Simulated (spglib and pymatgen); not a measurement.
```cif
data_Ba8In4S10Te4
_chemical_formula_sum 'Ba8 In4 Te4 S10'
_space_group_name_H-M_alt 'P4/mbm'
_space_group_IT_number 127
_space_group_name_Hall '-P 4 2ab'
_cell_length_a 8.51026
_cell_length_b 8.51026
_cell_length_c 11.17999
_cell_angle_alpha 90.000
_cell_angle_beta 90.000
_cell_angle_gamma 90.000
loop_
_atom_site_label
_atom_site_type_symbol
_atom_site_symmetry_multiplicity
_atom_site_Wyckoff_symbol
_atom_site_fract_x
_atom_site_fract_y
_atom_site_fract_z
_atom_site_occupancy
Ba1 Ba 4 g 0.15996 0.34004 0.00000 1
Ba2 Ba 4 e 0.00000 0.00000 0.28026 1
In1 In 4 f 0.00000 0.50000 0.33996 1
Te1 Te 4 h 0.18301 0.31699 0.50000 1
S1 S 8 k 0.34407 0.15593 0.19565 1
S2 S 2 a 0.00000 0.00000 0.00000 1
```

Decompose the zone-centre vibrations into irreducible representations and say which are IR or Raman active.

Point group 4/mmm, 26 atoms in the primitive cell, 78 modes. Γ = 6A1g + 4A2g + 3B1g + 5B2g + 9Eg + 3A1u + 7A2u + 5B1u + B2u + 13Eu. Acoustic: A2u + Eu. IR active: 6A2u + 12Eu. Raman active: 6A1g + 3B1g + 5B2g + 9Eg. Silent: 4A2g + 3A1u + 5B1u + B2u. (Labels as in phonopy's character tables, standard setting.)

Coordinates from mp-1193666 of the Materials Project (computed, not measured). Analysis: spglib and pymatgen, 0.01 Å.
